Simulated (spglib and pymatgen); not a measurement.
The cell below is in an arbitrary setting: basis, origin, orientation and order of atoms are not standard.

```
Zr5Ti5Pb6
1.0
    5.65697     0.00000     0.00000
   -5.65697     7.15068     4.27186
    5.65697     0.00000     8.54371
Pb Ti Zr
6 5 5
Cartesian
  2.17188   7.07345  10.19479
  2.17188   4.18758   5.10179
  7.82885   2.80864   9.37365
  5.00037   2.70782   4.27220
  5.00037   7.07345  11.95137
  5.00037   4.28841   8.54405
  6.41155   4.66711  11.11076
  3.58918   2.32912   6.83890
  3.58918   4.66711  11.11076
  6.41155   2.32912   6.83890
 -0.65660   7.07345   9.04788
  2.17188   1.57015   3.50309
 -3.48509   7.07345   4.68341
  2.17188   5.42608   7.77495
 -0.65660   1.60890   1.54077
 -0.65660   5.38732   5.81263
```

Q: Find the space group, the conventional cell and the occupied Wyckoff positions.

A: Orthorhombic, point group mm2, Pearson symbol oS32; the primitive cell holds 16 atoms. Sites, in one of the equivalent choices of origin:

Space group Amm2 (No. 38); a = 5.6570 Å, b = 14.3014 Å, c = 8.5437 Å, α = 90.00°, β = 90.00°, γ = 90.00°

```csv
atom,site,symmetry,x,y,z
Zr,4e,m..,0.5000,0.3821,0.3818
Zr,2a,mm2,0.0000,0.0000,0.7496
Zr,4d,m..,0.0000,0.1152,0.1115
Ti,8f,1,0.2505,0.3317,0.0019
Ti,2b,mm2,0.5000,0.5000,0.7605
Pb,2b,mm2,0.5000,0.5000,0.1003
Pb,4e,m..,0.5000,0.1947,0.2015
Pb,2a,mm2,0.0000,0.0000,0.3947
Pb,4d,m..,0.0000,0.2982,0.2986
```

The structure is the DFT-relaxed one (GGA, GGA+U or r2SCAN) of Materials Project entry mp-1216998. (spglib and pymatgen; tolerance 0.01 Å.)
